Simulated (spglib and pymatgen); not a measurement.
# La2CuBiS5 in Pnma

```cif
data_Bi4Cu4La8S20
_chemical_formula_sum 'La8 Cu4 Bi4 S20'
_space_group_name_H-M_alt 'Pnma'
_space_group_IT_number 62
_space_group_name_Hall '-P 2ac 2n'
_cell_length_a 12.03048
_cell_length_b 3.99959
_cell_length_c 17.06117
_cell_angle_alpha 90.000
_cell_angle_beta 90.000
_cell_angle_gamma 90.000
loop_
_space_group_symop_operation_xyz
  'x, y, z'
  '-x, -y, -z'
  '-x+1/2, -y, z+1/2'
  'x+1/2, y, -z+1/2'
  'x+1/2, -y+1/2, -z+1/2'
  '-x+1/2, y+1/2, z+1/2'
  '-x, y+1/2, -z'
  'x, -y+1/2, z'
loop_
_atom_site_label
_atom_site_type_symbol
_atom_site_symmetry_multiplicity
_atom_site_Wyckoff_symbol
_atom_site_fract_x
_atom_site_fract_y
_atom_site_fract_z
_atom_site_occupancy
La1 La 4 c 0.03310 0.25000 0.32700 1
La2 La 4 c 0.37360 0.25000 0.40260 1
Cu1 Cu 4 c 0.40820 0.25000 0.00210 1
Bi1 Bi 4 c 0.19990 0.75000 0.13680 1
S1 S 4 c 0.01080 0.25000 0.79810 1
S2 S 4 c 0.08610 0.25000 0.57270 1
S3 S 4 c 0.10610 0.25000 0.03120 1
S4 S 4 c 0.26390 0.25000 0.23390 1
S5 S 4 c 0.19090 0.75000 0.38920 1
```

How many optical modes are there at Γ, of which symmetry, and which show in IR and Raman spectra?

Point group mmm, 36 atoms in the primitive cell, 108 modes. Γ = 18Ag + 9B1g + 18B2g + 9B3g + 9Au + 18B1u + 9B2u + 18B3u. Acoustic: B1u + B2u + B3u. IR active: 17B1u + 8B2u + 17B3u. Raman active: 18Ag + 9B1g + 18B2g + 9B3g. Silent: 9Au. (Labels as in phonopy's character tables, standard setting.)

The structure is the DFT-relaxed one (GGA, GGA+U or r2SCAN) of Materials Project entry mp-1195675. Worked out with spglib and pymatgen to 0.01 Å.
